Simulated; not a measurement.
## A self-consistent single point of Mo (Im-3m, 1 atom in the cell) with the unnamed code

Computed with LDA (PW92), PAW files made with PBE (plane waves; the unnamed code).

The input file:

Input for the unnamed code:
```yaml
# Mo
crystal:
  lattice:
    - [-1.567125, 1.567125, 1.567125]
    - [1.567125, -1.567125, 1.567125]
    - [1.567125, 1.567125, -1.567125]
  atoms:
    - { symbol: Mo, position: [0.000000, 0.000000, 0.000000] }
basis:
  ecutwfc: 30.9 Ry
kpoints:
  mp_grid:
    grid: [15, 15, 15]
hamiltonian:
  xc: lda
  pseudopotentials:
    paw: { folder: ./paw }
    kind: paw
scf:
  occupations:
    method: fermi_dirac
    width: 0.0073 Ry
output:
  forces: true
  eigenvalues: true
  stress: true
```

The program printed (abridged):

```
WARN dft: RAYON_NUM_THREADS=1 ignored (pool sized by the plan → 1); use --threads N
Pseudopotentials: kind: paw
Pseudopotential: Mo, paw, valence charge 14
Crystal: 1 atoms, lattice volume = 15.395 Å³
Basis set: ecut = 420.4159175005146 eV, 321 PW (Γ)
Bands: 11, of which v1, the nominal top of the filled ones, is band 7 counted from 1 (6 counted from 0)
Symmetry: 48 space group operations
Space group: Im-3m (ITA 229), of the structure as read, at distance tolerance 2.5e-5 Å
k-points: 120 of 3375
PAW frozen core: Mo, regenerated for the run's functional, and the local potential with it
Initial density: superposition of atomic densities (chi_scale 0.1, normalization cell)
Initial wavefunctions: pseudopotential atomic-orbital guess
Eigensolver: davidson
Functional: x = slater, c = lda
SCF iter   1: F=—  HF=-4843.603344 eV  |F-HF|=—  |Δ(HF+E_count)|=         —  Δρ=1.10e-1  dr2=1.80e0  ethr=3.10e-3  ⟨swp⟩=5.0  Hψ=7337  notcnv=0
all-band conjugate gradients solve this SCF's bands
preconditioner: auto → none
SCF iter   2: F=—  HF=-4842.906467 eV  |F-HF|=—  |Δ(HF+E_count)|=   6.97e-1  Δρ=3.31e-2  dr2=5.54e-2  ethr=3.10e-3  ⟨swp⟩=2.1  Hψ=3464  notcnv=0  defer=3
SCF iter   3: F=—  HF=-4842.891200 eV  |F-HF|=—  |Δ(HF+E_count)|=   1.53e-2  Δρ=1.33e-2  dr2=8.84e-3  ethr=3.96e-4  ⟨swp⟩=1.0  Hψ=1397  notcnv=0  defer=3
SCF iter   4: F=—  HF=-4842.888624 eV  |F-HF|=—  |Δ(HF+E_count)|=   2.58e-3  Δρ=3.78e-4  dr2=6.22e-6  ethr=6.32e-5  ⟨swp⟩=1.4  Hψ=1569  notcnv=0  defer=3
SCF iter   5: F=—  HF=-4842.888643 eV  |F-HF|=—  |Δ(HF+E_count)|=   1.99e-5  Δρ=6.09e-5  dr2=1.03e-7  ethr=7.14e-10  ⟨swp⟩=7.0  Hψ=7423  notcnv=0
SCF iter   6: F=-4842.888643 eV  HF=-4842.888643 eV  |F-HF|=3.67e-9  |Δ(HF+E_count)|=   9.36e-9  Δρ=9.06e-6  dr2=5.29e-9  ethr=7.14e-10  ⟨swp⟩=4.0  Hψ=3935  notcnv=0
SCF 1 converged in 6 iterations: F = -4842.888643 eV  dr2 = 5.29e-9
SCF converged after 6 iterations
Free energy (F): -4842.888643 eV
Harris-Foulkes:  -4842.888643 eV  (|F-HF|=3.67e-9)
Internal energy: -4842.866254 eV  (E = F + TS)
E sigma→0 (E₀):  -4842.877449 eV
Entropy (-TS):   -0.022390 eV (-22.390 meV/atom)
Fermi energy:    21.129342 eV
--- Per-component energies (eV) ---
  E_band       = -53.437219
  E_kinetic    = 423.256949
  E_local      = -764.724890  (includes V_loc(G=0)·N_el)
  E_nonlocal   = 153.104053
  E_hartree    = 258.986858
  E_xc         = -175.584323
  E_vxc        = -219.836901  (∫ρ·V_xc dr)
  E_paw        = -3099.848672  (= ΣΔE_a)
  E_vpaw       = -163.208385  (= ΣTr[D̂ρ^β])
  E_aug_tail   = 0.000048  (compensation charges beyond the density's cutoff)
  E_ewald      = -1638.529092
  E_core_change = 0.472816  (= ΣΔE_core)
  E_smearing   = -0.022390  (= −TS)
  E_closure    = -0.000000  (closes the sum)
  Σ components = -4842.888643   (vs F -4842.888643, Δ=0.00e0)
--- Forces (eV/Å), atoms counted from 1 ---
  atom   1  Mo     0.00000000    -0.00000000     0.00000000
  max |Σ_I F_I| component: 5.65e-32 eV/Å
--- Stress (GPa, compression-positive) ---
       -5.833694       0.000000       0.000000
        0.000000      -5.833694       0.000000
        0.000000       0.000000      -5.833694
  P = ⅓ Tr σ = -5.8337 GPa (-58.337 kbar)
  The stress holds the Pulay correction. Without it, at fixed plane waves, as pw.x and ABINIT print it: P = -5.8376 GPa
--- Band table (eV; the first three rows and the last of 120) ---
  k-point 0: bands = ["-39.9803", "-13.2501", "-13.2501", "-13.2501", "13.8722", "19.7669", "19.7669", "19.7669", "22.8202", "22.8202", "35.9129"]
  k-point 1: bands = ["-39.9683", "-13.3189", "-13.2712", "-13.2506", "14.0725", "19.6538", "19.7483", "19.9561", "22.6547", "22.8234", "36.0622"]
  k-point 2: bands = ["-39.9343", "-13.5107", "-13.3306", "-13.2521", "14.6287", "19.3496", "19.6604", "20.5127", "22.3426", "22.8437", "36.3780"]
  k-point 119: bands = ["-39.5023", "-14.2692", "-14.2567", "-14.2567", "15.6498", "15.6862", "24.9583", "24.9583", "25.1718", "30.0414", "30.7323"]
```

The run converged in 6 iterations.

The starting cell has typed, rounded lattice constants, without a prior relaxation at this level. Its lattice was rescaled by up to half a per cent. Spin polarisation is off. With a pressure of about -6 GPa the cell is away from its equilibrium volume at this level. The unnamed code's pressure includes its estimate of the finite-basis (Pulay) stress.
